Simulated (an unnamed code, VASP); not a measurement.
# TiGe in two plane-wave programs, part 2 of 2

One calculation is typed for both programs; each brings its own data sets. How far apart do they land? The cell is generated by rule, not measured, and may not be a known phase. The cell is taken from a series of runs on this material, whose earlier steps may have relaxed, scaled, displaced or heated it; both programs get it as it stands.

VASP 6.6.1 and the unnamed code.

So far. Step 3 (unnamed code: single point, PBE, pair 1): The run ends at a pressure of -1.41 GPa, with forces up to 0.16 eV/Å. Step 5 (VASP: single point, PBE, pair 2): The run ends at a pressure of -2.87 GPa, with forces up to 0.31 eV/Å.

The structure was built from a prototype and need not be the compound's stable phase.

### Step 6. The unnamed code: single point, PBE, pair 2

Level of this step: the unnamed code beside VASP: Kohn-Sham DFT, plane waves, PBE (unnamed code).

The same cell, functional, mesh and smearing now go to the unnamed code, which takes its cutoff from its data sets.

The cell is taken from a series of runs on this material, whose earlier steps may have relaxed, scaled, displaced or heated it; both programs get it as it stands.

File input.yaml:

```yaml
crystal:
  lattice:
    - [0.0, 0.0, -5.8461100778]
    - [5.8461100778, 0.0, 0.0]
    - [2.9230550389, -5.8461100778, -2.9230550389]
  atoms:
    - { symbol: Ti, position: [0.5019925544, 0.4498937191, 0.0] }
    - { symbol: Ti, position: [-0.0019925544, 0.0501062809, 0.0] }
    - { symbol: Ti, position: [0.3001062809, 0.7519925544, 0.5] }
    - { symbol: Ti, position: [0.6998937191, 0.2480074456, 0.5] }
    - { symbol: Ge, position: [0.6502751636, 0.6502751636, 0.1994496728] }
    - { symbol: Ge, position: [0.0997248364, 0.0997248364, 0.3005503272] }
    - { symbol: Ge, position: [0.347631374, 0.847631374, 0.8047372519] }
    - { symbol: Ge, position: [0.902368626, 0.402368626, 0.6952627481] }
kpoints:
  mp_grid: { grid: [6, 6, 6] }
hamiltonian:
  xc: pbe
scf:
  occupations: { method: gaussian, width: 0.01 }
output:
  forces: true
  stress: true
  eigenvalues: true
```

Started as:

```bash
$ dft run input.yaml --threads 4 --pin off --max-ram 7168MiB --backend cpu --events-out ev --progress --plain --runs-dir out
```

Numbers of over 12 decimals in the logs are rounded to 6 here.

Log:

```text
[...]
Crystal: 8 atoms, lattice volume = 199.803 Å³
Basis set: ecut = 420 eV, 3907 PW (Γ), exchange–correlation on 80×80×96 points (8 copies of the dense FFT grid, shifted against one another)
Bands: 63, of which v1, the nominal top of the filled ones, is band 52 counted from 1 (51 counted from 0)
Symmetry: 4 space group operations
[...]
k-points: 36 of 216 (time reversal used)
[...]
k-point 0: bands = [... 48 lower, 6.5308, 6.6855, 6.6855, 6.7455, 7.1668, 7.2010, 7.6679, 8.1738, ... 7 higher]
  k-point 1: bands = [... 48 lower, 6.5972, 6.8173, 6.8437, 6.8437, 7.1557, 7.2028, 7.6368, 8.1168, ... 7 higher]
  k-point 2: bands = [... 48 lower, 6.7524, 6.9472, 7.1206, 7.1896, 7.4131, 7.4131, 7.6450, 7.9624, ... 7 higher]
  k-point 35: bands = [... 48 lower, 6.5311, 6.5401, 6.7382, 6.7406, 7.9526, 7.9665, 8.1271, 8.1306, ... 7 higher]
[key lines of the parts left out:]
SCF converged after 8 iterations
Free energy (F): -27175.428795 eV
Fermi energy:    7.251918 eV
P = ⅓ Tr σ = -2.8383 GPa (-28.383 kbar)
```

Elapsed: 18 s, on 4 threads of Arm Neoverse N1, shared host.

The run ends at a pressure of -2.84 GPa, with forces up to 0.31 eV/Å.

### Step 7. Side by side

Compared:

| quantity | unnamed code | VASP | difference |
| --- | --- | --- | --- |
| pressure (GPa) | -2.84 | -2.87 | +0.03 |

Forces (eV/Å; atoms numbered as in POSCAR):

| atom | unnamed code x, y, z | VASP x, y, z |
| --- | --- | --- |
| Ti1 | -0.306, 0.018, 0.010 | -0.306, 0.018, 0.010 |
| Ti2 | 0.306, 0.018, -0.010 | 0.306, 0.018, -0.010 |
| Ti3 | -0.010, -0.018, -0.306 | -0.010, -0.018, -0.306 |
| Ti4 | 0.010, -0.018, 0.306 | 0.010, -0.018, 0.306 |
| Ge5 | 0.000, 0.124, 0.000 | 0.000, 0.125, 0.000 |
| Ge6 | 0.000, -0.124, 0.000 | 0.000, -0.125, 0.000 |
| Ge7 | 0.000, -0.120, 0.000 | 0.000, -0.122, 0.000 |
| Ge8 | 0.000, 0.120, 0.000 | 0.000, 0.122, 0.000 |

The forces differ by 0.7 meV/Å r.m.s., which is 0.5 % of the r.m.s. force of 0.135 eV/Å (both taken over all components).

### Step 8. The unnamed code: single point, PBE, pair 3

A single point takes one fixed geometry, so differences don't come from the geometry; what else differs is listed under the comparison.

The cell is taken from a series of runs on this material, whose earlier steps may have relaxed, scaled, displaced or heated it; both programs get it as it stands.

File input.yaml:

```yaml
crystal:
  lattice:
    - [0.0, 0.0, -5.8461100778]
    - [5.8461100778, 0.0, 0.0]
    - [2.9230550389, -5.8461100778, -2.9230550389]
  atoms:
    - { symbol: Ti, position: [0.5028020296, 0.4295380425, 0.0] }
    - { symbol: Ti, position: [-0.0028020296, 0.0704619575, 0.0] }
    - { symbol: Ti, position: [0.3204619575, 0.7528020296, 0.5] }
    - { symbol: Ti, position: [0.6795380425, 0.2471979704, 0.5] }
    - { symbol: Ge, position: [0.6605431988, 0.6605431988, 0.1789136024] }
    - { symbol: Ge, position: [0.0894568012, 0.0894568012, 0.3210863976] }
    - { symbol: Ge, position: [0.3365128698, 0.8365128698, 0.8269742605] }
    - { symbol: Ge, position: [0.9134871302, 0.4134871302, 0.6730257395] }
kpoints:
  mp_grid: { grid: [6, 6, 6] }
hamiltonian:
  xc: pbe
scf:
  occupations: { method: gaussian, width: 0.01 }
output:
  forces: true
  stress: true
  eigenvalues: true
```

Log:

```text
[...]
Crystal: 8 atoms, lattice volume = 199.803 Å³
Basis set: ecut = 420 eV, 3907 PW (Γ), exchange–correlation on 80×80×96 points (8 copies of the dense FFT grid, shifted against one another)
Bands: 63, of which v1, the nominal top of the filled ones, is band 52 counted from 1 (51 counted from 0)
Symmetry: 4 space group operations
[...]
k-points: 36 of 216 (time reversal used)
[...]
k-point 0: bands = [... 48 lower, 6.4729, 6.6116, 6.8428, 6.8428, 7.1285, 7.2285, 7.8914, 8.1283, ... 7 higher]
  k-point 1: bands = [... 48 lower, 6.4371, 6.7190, 7.0476, 7.0476, 7.1422, 7.2037, 7.7883, 8.1143, ... 7 higher]
  k-point 2: bands = [... 48 lower, 6.6281, 6.9151, 7.1072, 7.1586, 7.6644, 7.6644, 7.7171, 7.9718, ... 7 higher]
  k-point 35: bands = [... 48 lower, 6.7116, 6.7146, 6.9046, 6.9084, 7.9008, 7.9241, 8.0607, 8.0888, ... 7 higher]
[key lines of the parts left out:]
SCF converged after 8 iterations
Free energy (F): -27175.673844 eV
Fermi energy:    7.338521 eV
P = ⅓ Tr σ = -5.0946 GPa (-50.946 kbar)
```

It took 16 s on 4 threads of Arm Neoverse N1, shared host.

The run ends at a pressure of -5.09 GPa, with forces up to 0.41 eV/Å.

### Step 9. VASP: single point, PBE, pair 3

The same cell, functional, mesh and smearing now go to VASP, with its own data sets.

File INCAR:

```
SYSTEM = TiGe
PREC = Accurate
ENCUT = 500
EDIFF = 1E-06
NELM = 120
ISMEAR = 0
SIGMA = 0.01
LREAL = .FALSE.
ALGO = Normal
GGA = PE
NBANDS = 64
LASPH = .TRUE.
LORBIT = 11
LWAVE = .FALSE.
LCHARG = .FALSE.
ISIF = 2
GGA_COMPAT = .FALSE.
KPAR = 2
```

File POSCAR:

```
TiGe
1.0
    0.0000000000      0.0000000000     -5.8461100778
    5.8461100778      0.0000000000      0.0000000000
    2.9230550389     -5.8461100778     -2.9230550389
Ti Ge
4 4
Direct
    0.5028020296      0.4295380425      0.0000000000
    0.9971979704      0.0704619575      0.0000000000
    0.3204619575      0.7528020296      0.5000000000
    0.6795380425      0.2471979704      0.5000000000
    0.6605431988      0.6605431988      0.1789136024
    0.0894568012      0.0894568012      0.3210863976
    0.3365128698      0.8365128697      0.8269742605
    0.9134871302      0.4134871302      0.6730257395
```

File KPOINTS:

```
Automatic mesh
0
Gamma
6 6 6
0 0 0
```

PAW data sets: Ti_sv and Ge_d (PBE family, release 64).

Started as:

```bash
$ mpirun -np 2 vasp_std
```

Log:

```text
[... set-up lines as in an earlier step ...]
 entering main loop
       N       E                     dE             d eps       ncg     rms          rms(c)
DAV:   1     0.139181743369E+04    0.13918E+04   -0.47977E+04  5536   0.330E+03
DAV:   2     0.228423284119E+03   -0.11634E+04   -0.11345E+04  4608   0.100E+03
DAV:   3    -0.122680181542E+02   -0.24069E+03   -0.23368E+03  5160   0.268E+02
DAV:   4    -0.532732366720E+02   -0.41005E+02   -0.40316E+02  6848   0.927E+01
[...]
DAV:  14    -0.464788107446E+02   -0.49204E-06   -0.25449E-05  5992   0.316E-02    0.584E-03
DAV:  15    -0.464788118660E+02   -0.11214E-05   -0.25745E-06  4448   0.176E-02    0.136E-03
DAV:  16    -0.464788120834E+02   -0.21749E-06   -0.36585E-07  3168   0.712E-03
   1 F= -.46478812E+02 E0= -.46478661E+02  d E =-.302757E-03
```

Hardware: 2 MPI ranks of AMD EPYC 7R43 (Zen 3), shared host.

OUTCAR, selected parts (step 9):

```text
  Total       -6.7245822     -5.7135967     -6.7245822      0.0000000      0.0000000     -0.0000001
  in kB      -53.9231092    -45.8162138    -53.9231092      0.0000000      0.0000000     -0.0000007
  external PRESSURE =     -51.2208108 kB  Pullay stress =       0.0000000 kB

 POSITION                                       TOTAL-FORCE (eV/Angst)
 -----------------------------------------------------------------------------------
      2.51113      0.00000     -2.93944        -0.413536      0.019326      0.022247
      0.41193      0.00000     -5.82973         0.413536      0.019326     -0.022247
      5.86249     -2.92306     -3.33498        -0.022247     -0.019326     -0.413536
      2.90667     -2.92306     -5.43418         0.022247     -0.019326      0.413536
      4.38458     -1.04595     -4.38458         0.000000      0.162175     -0.000000
      1.46153     -1.87711     -1.46153        -0.000000     -0.162175     -0.000000
      7.30764     -4.83458     -4.38458        -0.000000     -0.151601     -0.000000
      4.38458     -3.93458     -7.30764         0.000000      0.151601     -0.000000
 -----------------------------------------------------------------------------------
    total drift:                                0.000007     -0.000006     -0.000009

  FREE ENERGIE OF THE ION-ELECTRON SYSTEM (eV)
  ---------------------------------------------------
  free  energy   TOTEN  =       -46.4788120834 eV

  energy  without entropy=      -46.4785093262  energy(sigma->0) =      -46.47866070

[... 2 parts as in an earlier step ...]

[... 1 further part left out ...]
[key lines of the parts left out:]
E-fermi :   3.9740
```

The run ends at a pressure of -5.12 GPa, with forces up to 0.41 eV/Å.

### Step 10. Differences

Compared:

| quantity | unnamed code | VASP | difference |
| --- | --- | --- | --- |
| pressure (GPa) | -5.09 | -5.12 | +0.03 |

Forces (eV/Å; atoms numbered as in POSCAR):

| atom | unnamed code x, y, z | VASP x, y, z |
| --- | --- | --- |
| Ti1 | -0.412, 0.019, 0.022 | -0.414, 0.019, 0.022 |
| Ti2 | 0.412, 0.019, -0.022 | 0.414, 0.019, -0.022 |
| Ti3 | -0.022, -0.019, -0.412 | -0.022, -0.019, -0.414 |
| Ti4 | 0.022, -0.019, 0.412 | 0.022, -0.019, 0.414 |
| Ge5 | 0.000, 0.161, 0.000 | 0.000, 0.162, 0.000 |
| Ge6 | 0.000, -0.161, 0.000 | 0.000, -0.162, 0.000 |
| Ge7 | 0.000, -0.151, 0.000 | 0.000, -0.152, 0.000 |
| Ge8 | 0.000, 0.151, 0.000 | 0.000, 0.152, 0.000 |

The forces differ by 0.7 meV/Å r.m.s., which is 0.4 % of the r.m.s. force of 0.181 eV/Å (both taken over all components).

### Step 11. Summary of results

```
r.m.s. force difference (single point, PBE, pair 1) : 0.9 meV/Å
r.m.s. force difference (single point, PBE, pair 2) : 0.7 meV/Å
r.m.s. force difference (single point, PBE, pair 3) : 0.66 meV/Å
```

The r.m.s. force difference is 0.9 meV/Å (single point, PBE, pair 1), within the 12 meV/Å picked in this series as the mark of a large difference. 5 further pairs of this series are not shown here. Such differences can come from data sets, numerical settings and the points named under the comparisons, not from the functional's error against experiment.

[Lines on the potential files, build, host, timing and source positions are cut from VASP's logs without a mark.]

[Logs are printed without paths, hosts, clocks, repeated set-up lines and the standing remarks that a program may print on its own settings, such as how far it seeks lower states.]

[Hosts, paths, dates, database ids (printed as entryN), source tags and the programs' standing remarks are cut or masked in the printed files.]

[VASP runs that did not converge can be left out without a line of their own.]
